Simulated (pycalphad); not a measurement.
An equivalent pycalphad script:

```python
from pycalphad import Database, equilibrium, calculate, variables as v
import numpy as np
db = Database('COST507.tdb')
comps = ['ZR', 'SN', 'VA']
phases = ['BCC_A2', 'BCT_A5', 'HCP_A3', 'LIQUID', 'OMEGA', 'SN2ZR', 'SN3ZR5', 'SNZR4']
eq = equilibrium(db, comps, phases, {v.X('SN'): 0.342, v.T: np.arange(2000, 499, -75), v.P: 101325, v.N: 1}, output=['HM', 'SM'])
```

Computed with pycalphad from the COST 507 light-alloy database (1999), at 1 atm. These are 1990s assessments: newer ones move some temperatures and phases. Phase fractions are per mole of atoms. Diffusion is slow at the low end, where real alloys seldom reach equilibrium.

Results at three of the temperatures:

```
T = 1850.00 K, P = 101325 Pa, N = 1 mol of atoms
G = -214824 J/mol, H = -25138 J/mol, S = 102.53 J/(mol K)  (SER reference)
chemical potentials (J/mol): Zr -137153, Sn -364262
phase             fraction      x(Zr)      x(Sn)
SN3ZR5              0.8517     0.6250     0.3750
BCC_A2              0.1483     0.8476     0.1524
```

```
T = 1775.00 K, P = 101325 Pa, N = 1 mol of atoms
G = -207200 J/mol, H = -28322 J/mol, S = 100.78 J/(mol K)  (SER reference)
chemical potentials (J/mol): Zr -128416, Sn -358777
phase             fraction      x(Zr)      x(Sn)
SN3ZR5              0.8598     0.6250     0.3750
BCC_A2              0.1402     0.8604     0.1396
```

```
T = 875.00 K, P = 101325 Pa, N = 1 mol of atoms
G = -127875 J/mol, H = -62405 J/mol, S = 74.82 J/(mol K)  (SER reference)
chemical potentials (J/mol): Zr -50827, Sn -276114
phase             fraction      x(Zr)      x(Sn)
SN3ZR5              0.8114     0.6250     0.3750
SNZR4               0.1886     0.8000     0.2000
```

Changes of the phase set, refined by bisection:

| T (K) | phases above | phases below |
|---|---|---|
| 1868.5 | liquid + SN3ZR5 | bcc + SN3ZR5 |
| 1595.7 | bcc + SN3ZR5 | SN3ZR5 + SNZR4 |

Database names, with the compositions (at.%) that they take in these runs: SN3ZR5: Zr 62 Sn 38; SNZR4: Zr 80 Sn 20. BCC_A2 is bcc.
